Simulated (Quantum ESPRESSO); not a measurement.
K3InBr6, space group Fm-3m (No. 225):

```yaml
crystal:
  lattice:
    - [0.00000, 5.82088, 5.82088]
    - [5.82088, 0.00000, 5.82088]
    - [5.82088, 5.82088, 0.00000]
  atoms:
    - { symbol: K, position: [0.75000, 0.75000, 0.75000] }
    - { symbol: K, position: [0.25000, 0.25000, 0.25000] }
    - { symbol: K, position: [0.50000, 0.50000, 0.50000] }
    - { symbol: In, position: [0.00000, 0.00000, 0.00000] }
    - { symbol: Br, position: [0.76807, 0.23193, 0.23193] }
    - { symbol: Br, position: [0.23193, 0.76807, 0.76807] }
    - { symbol: Br, position: [0.23193, 0.76807, 0.23193] }
    - { symbol: Br, position: [0.76807, 0.23193, 0.76807] }
    - { symbol: Br, position: [0.23193, 0.23193, 0.76807] }
    - { symbol: Br, position: [0.76807, 0.76807, 0.23193] }
```
The cell comes from the Materials Project (a computed structure). It is K3InBr6 in Fm-3m; whether this form has been observed was not checked. Stability against distortions was not tested.

```
site  Wyckoff letter  site symmetry
----  --------------  -------------
K1                 c           -43m
K2                 b           m-3m
In                 a           m-3m
Br                 e            4mm
```

Cores are frozen. Against all-electron runs on small test molecules, this scheme's |Vzz| missed by −5 % on Br.

Task: Where does symmetry force the field gradient to vanish or to be axial, and what does the PAW reconstruction of the field gradient on a scalar-relativistic PBE ground state (a modified build of Quantum ESPRESSO, JTH datasets) give?

Result: 
```tsv
site	by symmetry	Vzz (a.u.)	η_Q
K1	vanishes (cubic site)	0	–
K2	vanishes (cubic site)	0	–
In	vanishes (cubic site)	0	–
Br	axial, η = 0 (an axis of order 3 or more)	2.514	0.00
```
